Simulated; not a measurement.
**Worked example: self-consistent single point of MoC (P6_3/mmc, 8 atoms in the cell) in the unnamed code**

Method of the run: PBEsol, PAW files made with PBE (plane waves; the unnamed code).

Input:

Input for a build of the unnamed code from before 0.2:
```yaml
crystal:
  lattice:
    - [2.96304000, 0.00000000, 0.00000000]
    - [-1.48152000, 2.56606800, 0.00000000]
    - [0.00000000, 0.00000000, 10.82097700]
  atoms:
    - { symbol: Mo, position_ang: [1.48152148, 0.85535514, 9.50947459] }
    - { symbol: Mo, position_ang: [-0.00000148, 1.71071286, 1.31150241] }
    - { symbol: Mo, position_ang: [-0.00000148, 1.71071286, 4.09898609] }
    - { symbol: Mo, position_ang: [1.48152148, 0.85535514, 6.72199091] }
    - { symbol: C, position_ang: [0.00000000, 0.00000000, 0.00000000] }
    - { symbol: C, position_ang: [0.00000000, 0.00000000, 5.41048850] }
    - { symbol: C, position_ang: [1.48152148, 0.85535514, 2.70524425] }
    - { symbol: C, position_ang: [-0.00000148, 1.71071286, 8.11573275] }
kpoints:
  mp_grid: { grid: [11, 11, 3] }
hamiltonian:
  xc: pbesol
  pseudopotentials: { paw: { folder: ./paw }, kind: paw }
scf:
  occupations: { method: fermi_dirac, width: 0.136 }
output:
  forces: true
  eigenvalues: true
  stress: true
```

Output, abridged:

```
WARN the atoms were moved onto the symmetric positions of the space group found under crystal.symmetry.tolerance 1.0e-5 (fractional …
WARN basis.ecutwfc = 420 eV, the default
scf.n_bands auto-derived: 45 (N_el = 72.0; filled up to band 36; 44 by the electrons, moments and atoms)
Pseudopotentials: kind: paw
Pseudopotential: Mo, paw, valence charge 14
Pseudopotential: C, paw, valence charge 4
Crystal: 8 atoms, lattice volume = 82.276 Å³
Basis set: ecut = 420 eV, 1561 PW (Γ), exchange–correlation on 40×40×150 points (8 copies of the dense FFT grid, shifted against one another)
Bands: 45, of which v1, the nominal top of the filled ones, is band 36 counted from 1 (35 counted from 0)
Symmetry: 24 space group operations
Space group: P63/mmc (ITA 194), of the structure as read, at distance tolerance 4.3e-5 Å
k-points: 32 of 363
PAW frozen core: Mo, regenerated for the run's functional, and the local potential with it
PAW frozen core: C, regenerated for the run's functional, and the local potential with it
Initial density: superposition of atomic densities (chi_scale 0.1, normalization cell, long waves kept (reshape's long-wave potential 0.00 eV rms))
Initial wavefunctions: pseudopotential atomic-orbital guess
Eigensolver: davidson
Functional: x = pbesol(κ = 0.804, μ = 0.12345679012345678), c = pbesol(β = 0.046)
SCF iter   1: F=—  HF=-20587.442300 eV  |F-HF|=—  |Δ(HF+E_count)|=         —  Δρ=1.95e-1  dr2=4.43e1  ethr=3.10e-3  ⟨swp⟩=4.9  Hψ=5074  notcnv=0
all-band conjugate gradients solve this SCF's bands
preconditioner: auto → Kerker (q_TF=auto, 2.668 Å⁻¹)
SCF iter   2: F=—  HF=-20578.767481 eV  |F-HF|=—  |Δ(HF+E_count)|=    8.67e0  Δρ=8.58e-2  dr2=8.41e0  ethr=3.10e-3  ⟨swp⟩=5.2  Hψ=10086  notcnv=0  defer=23
automatic band count: the SCF goes on with 54 bands, as 45 were too few: the levels above may hold too much charge
SCF iter   3: F=—  HF=-20576.880647 eV  |F-HF|=—  |Δ(HF+E_count)|=    1.89e0  Δρ=1.68e-2  dr2=1.15e-1  ethr=3.10e-3  ⟨swp⟩=2.1  Hψ=3102  notcnv=0  defer=73
SCF iter   4: F=—  HF=-20576.880676 eV  |F-HF|=—  |Δ(HF+E_count)|=   2.90e-5  Δρ=5.70e-3  dr2=3.68e-2  ethr=1.60e-4  ⟨swp⟩=2.2  Hψ=2913  notcnv=0  defer=73
SCF iter   5: F=—  HF=-20576.873173 eV  |F-HF|=—  |Δ(HF+E_count)|=   7.50e-3  Δρ=1.58e-3  dr2=2.96e-3  ethr=5.11e-5  ⟨swp⟩=1.2  Hψ=1673  notcnv=0  defer=73
SCF iter   6: F=—  HF=-20576.872551 eV  |F-HF|=—  |Δ(HF+E_count)|=   6.22e-4  Δρ=1.72e-4  dr2=4.45e-5  ethr=4.11e-6  ⟨swp⟩=2.3  Hψ=2139  notcnv=0  defer=73
SCF iter   7: F=—  HF=-20576.872534 eV  |F-HF|=—  |Δ(HF+E_count)|=   1.67e-5  Δρ=3.70e-5  dr2=2.02e-6  ethr=6.19e-8  ⟨swp⟩=2.3  Hψ=2262  notcnv=0  defer=73
SCF iter   8: F=—  HF=-20576.872534 eV  |F-HF|=—  |Δ(HF+E_count)|=   3.94e-7  Δρ=8.29e-6  dr2=1.19e-7  ethr=2.81e-9  ⟨swp⟩=2.0  Hψ=2184  notcnv=0  defer=73
SCF iter   9: F=-20576.872534 eV  HF=-20576.872534 eV  |F-HF|=6.55e-9  |Δ(HF+E_count)|=   2.56e-8  Δρ=2.61e-6  dr2=7.93e-9  ethr=1.39e-10  ⟨swp⟩=10.8  Hψ=5874  notcnv=0
SCF 1 converged in 9 iterations: F = -20576.872534 eV  dr2 = 7.93e-9
SCF converged after 9 iterations
Free energy (F): -20576.872534 eV
Harris-Foulkes:  -20576.872534 eV  (|F-HF|=6.55e-9)
Internal energy: -20576.613594 eV  (E = F + TS)
E sigma→0 (E₀):  -20576.743064 eV
Entropy (-TS):   -0.258940 eV (-32.368 meV/atom)
Fermi energy:    20.011993 eV
--- Per-component energies (eV) ---
  E_band       = -129.683105
  E_kinetic    = 2036.618998
  E_local      = -3320.868114  (includes V_loc(G=0)·N_el)
  E_nonlocal   = 690.901373
  E_hartree    = 1123.590431
  E_xc         = -891.512387
  E_vxc        = -1113.278678  (∫ρ·V_xc dr)
  E_paw        = -12998.479728  (= ΣΔE_a)
  E_vpaw       = -670.242180  (= ΣTr[D̂ρ^β])
  E_aug_tail   = 0.000220  (compensation charges beyond the density's cutoff)
  E_ewald      = -7217.785989
  E_core_change = 0.921602  (= ΣΔE_core)
  E_smearing   = -0.258940  (= −TS)
  E_closure    = -0.000000  (closes the sum)
  Σ components = -20576.872534   (vs F -20576.872534, Δ=0.00e0)
--- Forces (eV/Å), atoms counted from 1 ---
  atom   1  Mo     0.00000000     0.00000000     0.12671291
  atom   2  Mo    -0.00000000    -0.00000000    -0.12671291
  atom   3  Mo    -0.00000000     0.00000000     0.12671291
  atom   4  Mo    -0.00000000     0.00000000    -0.12671291
  atom   5  C      0.00000000    -0.00000000     0.00000000
  atom   6  C     -0.00000000     0.00000000     0.00000000
  atom   7  C     -0.00000000    -0.00000000    -0.00000000
  atom   8  C      0.00000000     0.00000000     0.00000000
  max |Σ_I F_I| component: 3.70e-17 eV/Å
--- Stress (GPa, compression-positive) ---
       -0.394776      -0.000000      -0.000000
        0.000000      -0.394776      -0.000000
       -0.000000      -0.000000      -3.985652
  P = ⅓ Tr σ = -1.5917 GPa (-15.917 kbar)
  The stress holds the Pulay correction. Without it, at fixed plane waves, as pw.x and ABINIT print it: P = -1.7556 GPa
--- Band table (eV; the first three rows and the last of 32) ---
  k-point 0: bands = ["-41.5988", "-41.5613", "-41.5509", "-41.5130", "-16.1718", "-15.8404", "-15.7303", "-15.3817", "-15.3817", "-15.3783", "-15.3574", "-15.3574", "-15.3381", "-15.3381", "-15.3136", "-15.3136", "6.0056", "7.1112", "7.5957", [...]
  k-point 1: bands = ["-41.5932", "-41.5780", "-41.5341", "-41.5187", "-16.1222", "-15.9866", "-15.5790", "-15.4331", "-15.3776", "-15.3776", "-15.3667", "-15.3667", "-15.3288", "-15.3288", "-15.3178", "-15.3178", "6.1649", "6.6130", "8.2403", [...]
  k-point 2: bands = ["-41.5907", "-41.5545", "-41.5429", "-41.5064", "-16.1542", "-15.8357", "-15.7176", "-15.4438", "-15.4181", "-15.4080", "-15.3988", "-15.3700", "-15.3684", "-15.3651", "-15.3546", "-15.3239", "6.2026", "7.2339", "7.7183", [...]
  k-point 31: bands = ["-41.4754", "-41.4735", "-41.4294", "-41.4275", "-16.0011", "-15.9737", "-15.9483", "-15.9142", "-15.8628", "-15.8284", "-15.8112", "-15.7776", "-15.7258", "-15.7147", "-15.4076", "-15.3904", "8.4129", "8.5138", "9.1976", [...]
```

The run converged in 9 iterations.

The starting cell comes from a database of computed structures (which also holds hypothetical and non-ambient phases and stackings), without a prior relaxation at this level. Its lattice was rescaled by a random factor within 2.5 % of one. Spin polarisation is off. The unnamed code's pressure includes its estimate of the finite-basis (Pulay) stress.
